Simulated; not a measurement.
The band gap in a series of structures.

Cell A: B (R-3m), 12 atoms in the cell, k-point mesh 8×8×8 on the run's own vectors.
```xyz
12
Lattice="-2.4495 4.2426 0.0000 -4.8989 0.0000 0.0000 -2.4495 1.4142 4.1821" Properties=species:S:1:pos:R:3 pbc="T T T"
B     -2.4495     3.2352     1.3608
B     -0.8725     0.5037     1.3608
B     -4.0265     0.5037     1.3608
B     -7.3484     2.4217     2.8213
B     -5.7714     5.1531     2.8213
B     -8.9254     5.1531     2.8213
B     -4.8989     3.9869     3.8781
B     -3.8956     2.2491     3.8781
B     -5.9023     2.2491     3.8781
B     -4.8989     1.6699     0.3039
B     -3.8956     3.4077     0.3039
B     -5.9023     3.4077     0.3039
```

Cell B: B (Pnnm), 28 atoms in the cell; this is a cell whose start was taken from, or built on, an entry of a structure database, and that this text hasn't matched to a measured one, k-point mesh 7×6×5 on the run's own vectors.
```yaml
crystal:
  lattice:
    - [5.04038, 0.00000, 0.00000]
    - [0.00000, 5.60821, 0.00000]
    - [0.00000, 0.00000, 6.92376]
  atoms:
    - { symbol: B, position: [0.65280, 0.90736, 0.29099] }
    - { symbol: B, position: [0.34720, 0.09264, 0.70901] }
    - { symbol: B, position: [0.34720, 0.09264, 0.29099] }
    - { symbol: B, position: [0.65280, 0.90736, 0.70901] }
    - { symbol: B, position: [0.15280, 0.59264, 0.20901] }
    - { symbol: B, position: [0.84720, 0.40736, 0.79099] }
    - { symbol: B, position: [0.84720, 0.40736, 0.20901] }
    - { symbol: B, position: [0.15280, 0.59264, 0.79099] }
    - { symbol: B, position: [0.14795, 0.77125, 0.00000] }
    - { symbol: B, position: [0.85205, 0.22875, 0.00000] }
    - { symbol: B, position: [0.64795, 0.72875, 0.50000] }
    - { symbol: B, position: [0.35205, 0.27125, 0.50000] }
    - { symbol: B, position: [0.83564, 0.99189, 0.50000] }
    - { symbol: B, position: [0.16436, 0.00811, 0.50000] }
    - { symbol: B, position: [0.33564, 0.50811, 0.00000] }
    - { symbol: B, position: [0.66436, 0.49189, 0.00000] }
    - { symbol: B, position: [0.33939, 0.78108, 0.37436] }
    - { symbol: B, position: [0.66061, 0.21892, 0.62564] }
    - { symbol: B, position: [0.66061, 0.21892, 0.37436] }
    - { symbol: B, position: [0.33939, 0.78108, 0.62564] }
    - { symbol: B, position: [0.83939, 0.71892, 0.12564] }
    - { symbol: B, position: [0.16061, 0.28108, 0.87436] }
    - { symbol: B, position: [0.16061, 0.28108, 0.12564] }
    - { symbol: B, position: [0.83939, 0.71892, 0.87436] }
    - { symbol: B, position: [0.17014, 0.52069, 0.50000] }
    - { symbol: B, position: [0.82986, 0.47931, 0.50000] }
    - { symbol: B, position: [0.67014, 0.97931, 0.00000] }
    - { symbol: B, position: [0.32986, 0.02069, 0.00000] }
```

All numbers come from an electronic-structure code, plane waves with PAW, the program's default PAW set, cutoff 500 eV. The structures are at rest with PBE; other levels are single points on them. Neutral cells; Fermi-Dirac smearing of at most 0.05 eV in the solids, energies taken to zero width. The lattices are those relaxed with PBE, so at other levels the solids can be strained. Larger cells are relaxed from a start prepared with the learned potential CHGNet, on a coarser mesh till forces fall under 0.03 eV/Å, which some starts already meet. The structures are the rest points that the relaxations reached, not proven lowest. A dispersion term ran beside these levels; it doesn't touch the electrons. Gaps are highest filled to lowest empty Kohn-Sham level on the run's k-point mesh, states of defects and surfaces included; edges off the mesh make the true gap smaller, and under 0.08 eV counts as none; a gap is called direct where the least direct separation is within 0.02 eV of it.

Problem. What does r2SCAN give for the band gap of each cell (eV)?

Solution. 
```csv
cell,r2SCAN
A,1.56 (indirect)
B,1.71
```

With r2SCAN the value of B exceeds that of A by 0.15 eV.
